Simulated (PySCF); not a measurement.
Gas-phase reaction: HPO₃ → HPO₂ + O

Energies from PySCF, thermal terms from the rigid-rotor harmonic-oscillator model, ideal gas at 1 bar. † marks an energy on the PBE0/def2-TZVP geometry and frequencies; other levels use their own. 6-31G* has spherical d functions here. Open shells (unrestricted): O (multiplicity 3, electronic degeneracy 9); the rest are closed-shell singlets. Spin-orbit splitting is ignored; it lowers the true energy and changes the entropy of O. HPO₃, HPO₂: computed as isolated molecules; such fragments, hydroxides, amides, oligomers or adducts are transient or little studied in the gas. The harmonic model lacks anharmonicity and excited electronic states, which grow with temperature; levels with a mode under 35 cm⁻¹ are left out. Internal rotation in HPO₃, HPO₂ is treated as a harmonic vibration of one conformer, which makes the entropy rough.

| level | ΔE electronic, kJ | ΔH°(298 K), kJ | ΔS°(298 K), J/K | ΔG°(2500 K), kJ |
|---|---|---|---|---|
| HF/6-31G* | 231 | 220 | 145 | -152 |
| PBE/def2-SVP | 487 | 478 | 142 | 116 |
| PBE0/def2-QZVP† | 495 | 485 | 144 | 117 |
| ωB97M-V/def2-TZVP† | 489 | 479 | 144 | 111 |
| ωB97X-V/def2-TZVP† | 496 | 486 | 144 | 118 |
ΔH° is lowest at HF/6-31G* and highest at ωB97X-V/def2-TZVP†. No reference value is set beside these.
